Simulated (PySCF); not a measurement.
Gas-phase reaction: ZrCl3OH + OH + H ⇌ ZrCl2(OH)2 + HCl

Method: PySCF energies plus ideal-gas RRHO corrections (1 bar). † marks an energy on the PBE0/def2-TZVP geometry and frequencies; other levels use their own. MP2 freezes the core. Open shells (unrestricted): OH (multiplicity 2, electronic degeneracy 4), H (multiplicity 2); the rest are closed-shell singlets. Spin-orbit splitting is ignored; it lowers the true energy and changes the entropy of OH. B3LYP is the form with VWN-RPA correlation. Zr: scalar-relativistic def2 core potential, no spin-orbit coupling. ZrCl3OH, ZrCl2(OH)2: computed as isolated molecules; such fragments, hydroxides, amides, oligomers or adducts are transient or little studied in the gas. MP2 isn't extrapolated to the basis-set limit; its ΔH°(298 K) is -463.9 kJ in def2-SVP and -479.2 kJ in def2-TZVPP. The harmonic model lacks anharmonicity and excited electronic states, which grow with temperature; levels with a mode under 35 cm⁻¹ are left out. Soft modes under 120 cm⁻¹ make the harmonic entropy rough for ZrCl3OH, ZrCl2(OH)2.

ΔH° and ΔS° at 298 K: B3LYP/def2-TZVP† -464 kJ, -104 J/K; HF/def2-TZVP† -316 kJ, -104 J/K; M06-2X/def2-TZVP† -467 kJ, -104 J/K; MP2/def2-SVP† -464 kJ, -104 J/K; PBE/def2-SVP -473 kJ, -107 J/K; PBE/def2-TZVP† -467 kJ, -104 J/K.

Problem. With the heat capacities included, give log10 K (1 bar) at 800, 1000, 1800, 2000, 2500 K from B3LYP/def2-TZVP†, HF/def2-TZVP†, M06-2X/def2-TZVP†, MP2/def2-SVP†, PBE/def2-SVP, PBE/def2-TZVP†.

Solution. 
| T (K) | B3LYP/def2-TZVP† | HF/def2-TZVP† | M06-2X/def2-TZVP† | MP2/def2-SVP† | PBE/def2-SVP | PBE/def2-TZVP† |
|---|---|---|---|---|---|---|
| 800 | 24.8 | 15.1 | 25.0 | 24.7 | 25.1 | 24.9 |
| 1000 | 18.6 | 10.9 | 18.8 | 18.6 | 18.9 | 18.8 |
| 1800 | 7.8 | 3.5 | 7.9 | 7.8 | 7.8 | 7.9 |
| 2000 | 6.4 | 2.6 | 6.5 | 6.4 | 6.5 | 6.5 |
| 2500 | 4.0 | 0.9 | 4.0 | 4.0 | 4.0 | 4.0 |
